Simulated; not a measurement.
# The 1T-CaClI bilayer (AA) between two gates, part 2 of 3

Aim: screening and gap of the neutral 1T-CaClI bilayer (AA) between oppositely charged gates.

Plane-wave DFT, PBE-D3(BJ), built-in PAW.

So far, gap on the k-mesh (eV): step 2 (relaxation) 3.40.

### 3. Gated layer, displacement field 0, start network

The slab is cut off from its images along the normal. Two sheets of opposite charge stand for the gates, so the stack stays neutral in a displacement field; barriers ahead of the sheets keep electrons from leaking to them. The uncharged case sets the zero.

The cell differs from the one that the last finished run ended in (c 50.196 → 49.124 Å).

The input, input.yaml:

```yaml
crystal:
  lattice:
    - [4.2560737732, 0.0, 0.0]
    - [-2.1280368866, 3.685868008, 0.0]
    - [0.0, 0.0, 49.1241030826]
  atoms:
    - { symbol: I, position: [0.6666666667, 0.3333333333, 0.4030607941] }
    - { symbol: Ca, position: [0.0, 0.0, 0.4415405661] }
    - { symbol: Cl, position: [0.3333333333, 0.6666666667, 0.4677417706] }
    - { symbol: I, position: [0.6666666667, 0.3333333333, 0.5320228948] }
    - { symbol: Ca, position: [0.0, 0.0, 0.5704375567] }
    - { symbol: Cl, position: [0.3333333333, 0.6666666667, 0.5969392059] }
  periodic: [true, true, false]
  symmetry: { detect: true }
kpoints:
  mp_grid: { grid: [24, 24, 1] }
  band_path:
    path: [[0, 0, 0], [0.5, 0, 0], [0.33333333, 0.33333333, 0], [0, 0, 0]]
    npoints: 16
hamiltonian:
  xc: pbe
  dispersion: d3bj
scf:
  occupations: { method: fermi_dirac, width: 0.05 }
  convergence: { dr2_threshold: 1.0e-10 }
output:
  forces: true
  eigenvalues: true
  dos: { projected: true, e_range: [-3, 3], de: 0.01 }
  write_potential: true
  write_density: true
  volumetric_format: npy
  elf: true
external_charges:
  - { charge: 0, barrier: 10, axis: 3, height: 32.824, sigma: 0.25 }
  - { charge: 0, barrier: 10, axis: 3, height: 16.3, sigma: 0.25 }
```

Run with:

```bash
> dft run input.yaml --threads 4 --pin off --max-ram 6144MiB --backend cpu --events-out ev --progress --plain --runs-dir out
```

Numbers of over 12 decimals in the logs are rounded to 6 here.

Log:

```text
[...]
Crystal: 6 atoms, lattice volume = 770.626 Å³
Basis set: ecut = 420 eV, 14991 PW (Γ), exchange–correlation on 60×60×720 points (8 copies of the dense FFT grid, shifted against one another)
Bands: 41, of which v1, the nominal top of the filled ones, is band 34 counted from 1 (33 counted from 0)
Symmetry: 6 space group operations
[...]
k-points: 61 of 576 (time reversal used)
[...]
SCF iter   1: F=—  HF=-20831.821294 eV  |F-HF|=—  |Δ(HF+E_count)|=         —  Δρ=4.72e-4  dr2=4.44e-3  ethr=1.77e-3  ⟨swp⟩=24.6  Hψ=24911  notcnv=0  defer=2
[...]
SCF iter  11: F=-20831.824594 eV  HF=-20831.824594 eV  |F-HF|=1.46e-11  |Δ(HF+E_count)|=  2.62e-10  Δρ=2.48e-8  dr2=6.29e-12  ethr=1.00e-12  ⟨swp⟩=8.9  Hψ=13150  notcnv=0
SCF 1 converged in 11 iterations: F = -20831.824594 eV  dr2 = 6.29e-12
[...]
NSCF: frozen V_eff on 49 k-points
[...]
SCF converged after 11 iterations
Free energy (F): -20831.824594 eV
[...]
Internal energy: -20831.824594 eV  (E = F + TS)
E sigma→0 (E₀):  -20831.824594 eV
Fermi energy:    -4.458589 eV
[...]
--- Forces (eV/Å), atoms and charges each counted from 1 ---
  atom   1  I      0.00000000     0.00000000     0.00909183
  atom   2  Ca     0.00000000     0.00000000     0.00067352
  atom   3  Cl     0.00000000    -0.00000000     0.00136637
  atom   4  I     -0.00000000     0.00000000    -0.00129147
  atom   5  Ca     0.00000000    -0.00000000    -0.00053098
  atom   6  Cl     0.00000000    -0.00000000    -0.00232126
  external charge   1     0.00000000     0.00000000     0.00309507
  external charge   2     0.00000000     0.00000000    -0.01008276
  max |Σ_I F_I| component, the external charges' with the atoms': 3.09e-7 eV/Å
--- Band table (eV; the first three rows and the last of 61) ---
  k-point 0: bands = [... 30 lower, -6.6454, -6.6454, -6.1520, -6.1520, -2.2061, -1.9742, -1.9742, -1.8759, ... 3 higher]
  k-point 1: bands = [... 30 lower, -6.6939, -6.6566, -6.2019, -6.1633, -2.1752, -1.9972, -1.9550, -1.8365, ... 3 higher]
  k-point 2: bands = [... 30 lower, -6.8276, -6.6890, -6.3399, -6.1959, -2.1498, -1.9739, -1.8992, -1.7674, ... 3 higher]
  k-point 60: bands = [... 30 lower, -7.6161, -7.5759, -7.5695, -7.1099, -1.8362, -1.6726, -1.3737, -1.3564, ... 3 higher]
```

Wall time 75 s (4 threads of Intel Xeon Platinum 8488C (Sapphire Rapids), shared host); peak memory 2.2 GiB; 4.9 min of CPU time.

This step gave:

| Item | Value |
| --- | --- |
| gap on the k-mesh | 3.403 eV |
| gap along the path | 3.403 eV |
| smallest direct gap along the path | 3.946 eV |
| gap, the smaller of path and mesh | 3.403 eV |
| potential beyond the upper barrier and gate, less the barrier, from the Fermi level | 4.022 eV |

Running mean over a fixed 2.6 Å (it still follows the layers) of the planar mean; beyond a gate it holds the 10 eV model barrier. Electron's electrostatic potential energy less the Fermi level against z:

```
z (Å)  electron's electrostatic potential energy less the Fermi level (eV)
    4                                                                 14.9
    5                                                                 14.9
    6                                                                 14.9
    7                                                                 14.9
    8                                                                 14.9
    9                                                                 14.9
   10                                                                 14.9
   11                                                                 14.9
   12                                                                 14.9
   13                                                                 14.9
   14                                                                 14.9
   15                                                                 14.5
   16                                                                 11.1
   17                                                                 7.13
   18                                                                 3.72
   19                                                                 1.27
   20                                                                -1.38
   21                                                                -3.82
   22                                                                -4.96
   23                                                                -2.72
   24                                                                0.662
   25                                                                 1.34
   26                                                               -0.954
   27                                                                -3.72
   28                                                                -5.13
   29                                                                -4.46
   30                                                               -0.448
   31                                                                 3.06
   32                                                                 5.82
   33                                                                 9.70
   34                                                                 13.4
   35                                                                 14.0
   36                                                                 14.0
   37                                                                 14.0
   38                                                                 14.0
   39                                                                 14.0
   40                                                                 14.0
   41                                                                 14.0
   42                                                                 14.0
   43                                                                 14.0
   44                                                                 14.0
   45                                                                 14.0
```

The density of states has structure finer than the step of the table below, so its rows give means over 0.2 eV, whole bins alone (the curve runs from -3 to 2.68 eV). Peaks (eV: height): -2.64: 37.6, 2.61: 10.1.

The density of states by energy, zero at the Fermi level of the run, which the smearing sets inside the gap; means over each step:

```
energy (eV)  density of states (states/eV a cell)
       -2.8                                  5.56
       -2.6                                  12.9
       -2.4                                  4.65
       -2.2                                  4.04
       -2.0                                  1.95
       -1.8                                  1.46
       -1.6                                0.0295
       -1.4                                     0
       -1.2                                     0
       -1.0                                     0
       -0.8                                     0
       -0.6                                     0
       -0.4                                     0
       -0.2                                     0
        0.0                                     0
        0.2                                     0
        0.4                                     0
        0.6                                     0
        0.8                                     0
        1.0                                     0
        1.2                                     0
        1.4                                     0
        1.6                               0.00520
        1.8                                  1.88
        2.0                                  2.50
        2.2                                  5.28
        2.4                                  4.20
```

Projected DOS per atom over height of the atomic layer and energy from the Fermi level. Layers: I Ca Cl I Ca Cl from below.

Ten even steps from '_' (0.0 states/eV) to '@' (7.1 states/eV), each cell a mean:
```
____________
____________
____________
____________
____________
____________
____________
____________
____________
____________
____________
____________
____________
____________
____________
____________
____________
::__________
--__________
--____::____
@@__..--____
::____==____
```
Columns: height of the atomic layer (Å) from 19.8 to 29.3 (not evenly spaced); rows upwards: energy from the Fermi level (eV) from -2.98 to 2.67.

Electronic bands along the path, in eV, zero at the Fermi level of the run, which the smearing sets inside the gap:

```
  point  band 31  band 32  band 33  band 34  band 35  band 36  band 37  band 38
      Γ    -2.19    -2.19    -1.69    -1.69     2.25     2.48     2.48     2.58
halfway    -2.89    -2.54    -2.48    -1.99     2.02     2.48     2.88     3.01
      M    -3.07    -2.73    -2.64    -2.24     1.71     2.18     3.31     3.54
halfway    -3.09    -3.07    -2.68    -2.59     2.10     2.55     3.07     3.32
      K    -3.16    -3.12    -3.11    -2.65     2.62     2.79     3.08     3.10
halfway    -2.95    -2.71    -2.55    -2.21     2.25     2.59     2.71     3.06
      Γ    -2.19    -2.19    -1.69    -1.69     2.25     2.48     2.48     2.58
```

Electrostatic potential energy in the ca plane at fractional y = 0.000, with atoms of Ca within 0.2 Å of it. With pseudopotentials it is smooth inside the atoms' cores, unlike the true potential.

Values in eV, 6 rows by 16 columns, each cell a mean:
```
 10  10   3   0   0  -1 -11 -42 -20  -3  -1  -1  -5 -34 -32  -5
 10  10   3   0   0  -2  -5 -11  -6  -2  -1  -2  -4  -9  -9  -3
 10  10   3   0  -1  -5  -4  -3  -3  -2  -1  -4  -5  -3  -3  -3
 10  10   3   0  -1  -4  -4  -4  -3  -1  -1  -4  -5  -4  -4  -3
 10  10   3   0   0  -2  -6 -18  -9  -2  -1  -1  -4 -15 -14  -4
 10  10   3   0   0  -1 -13 -47 -23  -3  -1  -1  -6 -39 -37  -6
```
Columns run along c (16.0 Å, from fractional 0.29 to 0.62 of the cell; values clipped at the 3rd and 97th percentile), rows up along a (4.3 Å). Atoms in or near the plane, at fractional coordinates: Ca at (0.44, 0.00), Ca at (0.57, 0.00).

ELF in the ca plane at fractional y = 0.000, with atoms of Ca within 0.2 Å of it. It is the smooth field of the valence electrons, not physical close to the nuclei.

Values, 6 rows by 16 columns, each cell a mean:
```
0.00 0.00 0.00 0.00 0.03 0.10 0.22 0.82 0.43 0.02 0.01 0.07 0.09 0.71 0.68 0.04
0.00 0.00 0.00 0.04 0.29 0.57 0.35 0.20 0.20 0.24 0.06 0.48 0.50 0.18 0.17 0.33
0.00 0.00 0.00 0.12 0.57 0.75 0.66 0.13 0.57 0.50 0.12 0.71 0.74 0.27 0.37 0.68
0.00 0.00 0.00 0.10 0.53 0.74 0.62 0.10 0.50 0.46 0.11 0.69 0.73 0.22 0.30 0.64
0.00 0.00 0.00 0.02 0.19 0.43 0.25 0.39 0.18 0.15 0.04 0.35 0.36 0.30 0.27 0.19
0.00 0.00 0.00 0.00 0.01 0.05 0.27 0.83 0.51 0.01 0.01 0.04 0.07 0.77 0.75 0.04
```
Columns run along c (16.0 Å, from fractional 0.29 to 0.62 of the cell), rows up along a (4.3 Å). Atoms in or near the plane, at fractional coordinates: Ca at (0.44, 0.00), Ca at (0.57, 0.00).

Valence density in the ca plane at fractional y = 0.000, with atoms of Ca within 0.2 Å of it. It is the smooth field of the valence electrons, not physical close to the nuclei.

Ten steps, logarithmic in the rise over the least value, from '0' (0.0 e/Å³) to '9' (6.6 e/Å³), each cell a mean:
```
00000000000000001148997410000000001369986200
00000000000000111135775210000000111246764100
00000000000001122222332111000011222223322111
00000000000011233221111222100012232211112221
00000000000012333321112222110122333221112222
00000000000012333321112232110123333221112332
00000000000012233221112222100112333211112222
00000000000001222221221211100011222211221111
00000000000000111124553210000001111234542110
00000000000000011147886310000000011258875200
00000000000000000158998510000000001379996300
```
Columns run along c (16.0 Å, from fractional 0.29 to 0.62 of the cell), rows up along a (4.3 Å). Atoms in or near the plane, at fractional coordinates: Ca at (0.44, 0.00), Ca at (0.57, 0.00).

The gap, the smaller of path and mesh, is 3.403 eV.

### 4. Gated layer, displacement field 0.905 V/nm

Edit input.yaml of step 3 so:

```diff
@@ -28,3 +28,2 @@
   eigenvalues: true
-  dos: { projected: true, e_range: [-3, 3], de: 0.01 }
   write_potential: true
@@ -32,5 +31,6 @@
   volumetric_format: npy
-  elf: true
 external_charges:
   - { charge: 0, barrier: 10, axis: 3, height: 32.824, sigma: 0.25 }
+  - { charge: -0.007844, axis: 3, height: 34.324, sigma: 0.5 }
   - { charge: 0, barrier: 10, axis: 3, height: 16.3, sigma: 0.25 }
+  - { charge: 0.007844, axis: 3, height: 14.8, sigma: 0.5 }
```

Log:

```text
[...]
Crystal: 6 atoms, lattice volume = 770.626 Å³
Basis set: ecut = 420 eV, 14991 PW (Γ), exchange–correlation on 60×60×720 points (8 copies of the dense FFT grid, shifted against one another)
Bands: 41, of which v1, the nominal top of the filled ones, is band 34 counted from 1 (33 counted from 0)
Symmetry: 6 space group operations
[...]
k-points: 61 of 576 (time reversal used)
[...]
SCF iter  12: F=-20831.827806 eV  HF=-20831.827806 eV  |F-HF|=3.64e-12  |Δ(HF+E_count)|=  9.68e-10  Δρ=6.28e-8  dr2=2.77e-11  ethr=1.00e-12  ⟨swp⟩=27.0  Hψ=21675  notcnv=0
SCF 1 converged in 12 iterations: F = -20831.827806 eV  dr2 = 2.77e-11
[...]
SCF converged after 12 iterations
Free energy (F): -20831.827806 eV
[...]
Internal energy: -20831.827806 eV  (E = F + TS)
E sigma→0 (E₀):  -20831.827806 eV
Fermi energy:    -4.493416 eV
[...]
--- Forces (eV/Å), atoms and charges each counted from 1 ---
  atom   1  I     -0.00000000     0.00000000    -0.01043118
  atom   2  Ca     0.00000000    -0.00000000     0.04966079
  atom   3  Cl     0.00000000    -0.00000000    -0.02794347
  atom   4  I     -0.00000000     0.00000000    -0.02074283
  atom   5  Ca     0.00000000    -0.00000000     0.04853458
  atom   6  Cl     0.00000000    -0.00000000    -0.03135641
  external charge   1     0.00000000     0.00000000     0.00290680
  external charge   2     0.00000000     0.00000000    -0.00035492
  external charge   3     0.00000000     0.00000000    -0.01062890
  external charge   4     0.00000000     0.00000000     0.00035464
  max |Σ_I F_I| component, the external charges' with the atoms': 8.88e-7 eV/Å
--- Band table (eV; the first three rows and the last of 61) ---
  k-point 0: bands = [... 30 lower, -6.6010, -6.6010, -6.2904, -6.2904, -2.1313, -1.9006, -1.9006, -1.8377, ... 3 higher]
  k-point 1: bands = [... 30 lower, -6.6499, -6.6123, -6.3403, -6.3018, -2.0999, -1.9239, -1.8813, -1.7998, ... 3 higher]
  k-point 2: bands = [... 30 lower, -6.7859, -6.6448, -6.4775, -6.3345, -2.0768, -1.8973, -1.8255, -1.7685, ... 3 higher]
  k-point 60: bands = [... 30 lower, -7.7504, -7.6847, -7.5345, -7.2488, -1.7666, -1.5985, -1.4753, -1.3478, ... 3 higher]
```

Run time: 86 s. Hardware: 4 threads; peak memory 2 GiB; 5.6 min of CPU time.

This step gave:

```
gap on the k-mesh                                                                   : 3.610 eV
gap along the path                                                                  : 3.610 eV
smallest direct gap along the path                                                  : 4.159 eV
gap, the smaller of path and mesh                                                   : 3.610 eV
potential beyond the upper barrier and gate, less the barrier, from the Fermi level : 4.547 eV
```

The electronic bands at the labelled points (eV, zero at the Fermi level of the run, which the smearing sets inside the gap):

```
  point  band 31  band 32  band 33  band 34  band 35  band 36  band 37  band 38
      Γ    -2.11    -2.11    -1.80    -1.80     2.36     2.59     2.59     2.66
halfway    -2.92    -2.62    -2.40    -2.10     2.12     2.41     2.98     3.12
      M    -3.01    -2.74    -2.65    -2.35     1.81     2.11     3.43     3.59
halfway    -3.04    -2.99    -2.78    -2.69     2.21     2.48     3.17     3.40
      K    -3.26    -3.19    -3.04    -2.76     2.73     2.89     3.02     3.15
halfway    -2.91    -2.70    -2.58    -2.31     2.36     2.60     2.73     2.99
      Γ    -2.11    -2.11    -1.80    -1.80     2.36     2.59     2.59     2.66
```

The gap, the smaller of path and mesh, is 3.610 eV.

### 5. Gated layer, displacement field 1.81 V/nm

Edit input.yaml of step 4 so:

```diff
@@ -33,4 +33,4 @@
   - { charge: 0, barrier: 10, axis: 3, height: 32.824, sigma: 0.25 }
-  - { charge: -0.007844, axis: 3, height: 34.324, sigma: 0.5 }
+  - { charge: -0.015687, axis: 3, height: 34.324, sigma: 0.5 }
   - { charge: 0, barrier: 10, axis: 3, height: 16.3, sigma: 0.25 }
-  - { charge: 0.007844, axis: 3, height: 14.8, sigma: 0.5 }
+  - { charge: 0.015687, axis: 3, height: 14.8, sigma: 0.5 }
```

Log:

```text
[...]
Crystal: 6 atoms, lattice volume = 770.626 Å³
Basis set: ecut = 420 eV, 14991 PW (Γ), exchange–correlation on 60×60×720 points (8 copies of the dense FFT grid, shifted against one another)
Bands: 41, of which v1, the nominal top of the filled ones, is band 34 counted from 1 (33 counted from 0)
Symmetry: 6 space group operations
[...]
k-points: 61 of 576 (time reversal used)
[...]
--- Band table (eV; the first three rows and the last of 61) ---
  k-point 0: bands = [... 30 lower, -6.5582, -6.5582, -6.4289, -6.4289, -2.0857, -1.8296, -1.8296, -1.8036, ... 3 higher]
  k-point 1: bands = [... 30 lower, -6.6070, -6.5695, -6.4788, -6.4402, -2.0532, -1.8538, -1.8103, -1.7902, ... 3 higher]
  k-point 2: bands = [... 30 lower, -6.7436, -6.6152, -6.6023, -6.4728, -2.0218, -1.8764, -1.7945, -1.7544, ... 3 higher]
  k-point 60: bands = [... 30 lower, -7.8753, -7.7630, -7.5096, -7.3788, -1.7126, -1.5631, -1.5489, -1.4157, ... 3 higher]
[key lines of the parts left out:]
SCF converged after 12 iterations
Free energy (F): -20831.823729 eV
Fermi energy:    -4.534546 eV
```

It took 82 s on 4 threads; peak memory 2 GiB; 5.4 min of CPU time.

Electronic bands along the path, in eV, zero at the Fermi level of the run, which the smearing sets inside the gap:

```
  point  band 31  band 32  band 33  band 34  band 35  band 36  band 37  band 38
      Γ    -2.02    -2.02    -1.89    -1.89     2.45     2.70     2.70     2.73
halfway    -2.87    -2.67    -2.32    -2.20     2.22     2.36     3.07     3.22
      M    -2.96    -2.82    -2.57    -2.45     1.91     2.06     3.53     3.58
halfway    -2.98    -2.91    -2.87    -2.79     2.32     2.43     3.26     3.41
      K    -3.34    -3.23    -2.98    -2.84     2.82     2.97     2.99     3.12
halfway    -2.85    -2.75    -2.52    -2.41     2.47     2.55     2.83     2.93
      Γ    -2.02    -2.02    -1.89    -1.89     2.45     2.70     2.70     2.73
```

The gap, the smaller of path and mesh, is 3.802 eV.

[end of part 2 of 3]

[Logs are printed without paths, hosts, clocks, repeated set-up lines and the standing remarks that a program may print on its own settings, such as how far it seeks lower states.]

[Hosts, paths, dates, database ids (printed as entryN), source tags and the programs' standing remarks are cut or masked in the printed files.]

[Maps of the electrostatic potential energy from the program leave out the sawtooth potential of an applied field or a dipole correction, so their vacuum need not be flat; planar profiles and work functions include it.]

[The density of states shown here was stored with 400 of the rows of the run's finer table, so its peaks can read low, often by over a quarter, or be missed, and its means over a window can be off by a tenth or more.]
